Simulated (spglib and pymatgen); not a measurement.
Space group C2/c (No. 15); a = 16.870 Å, b = 11.518 Å, c = 5.579 Å, α = γ = 90.00°, β = 108.07°

```csv
atom,site,symmetry,x,y,z
Pr,4e,2,0.0000,0.3681,0.2500
Pr,4e,2,0.0000,0.1113,0.7500
Pr,8f,1,0.1724,0.1169,0.3830
Mo,8f,1,0.3469,0.1435,0.0606
O,8f,1,0.0757,0.2398,0.0851
O,8f,1,0.3930,0.2199,0.3558
O,8f,1,0.2702,0.0558,0.1378
O,8f,1,0.2271,0.2992,0.2270
O,8f,1,0.4184,0.0365,0.0202
O,8f,1,0.0930,0.0160,0.5792
```

Primitive lattice vectors (Å):
```
 8.4350  -5.7590   0.0000
 8.4350   5.7590   0.0000
-1.7307   0.0000   5.3041
```

Task: Give the reciprocal lattice vectors (with 2π) and the volume of the Brillouin zone.

Result: rows in 1/Å:
```
 0.3724  -0.5455   0.1215
 0.3724   0.5455   0.1215
 0.0000   0.0000   1.1846
```

Zone volume 0.4814 Å⁻³.

Task: Reduce the Γ-centred 4×4×4 Monkhorst–Pack mesh by symmetry and time reversal: how many points are left?

Result: 24 of 64.

The structure is the DFT-relaxed one (GGA, GGA+U or r2SCAN) of Materials Project entry mp-1209740. Analysis: spglib and pymatgen, 0.01 Å.
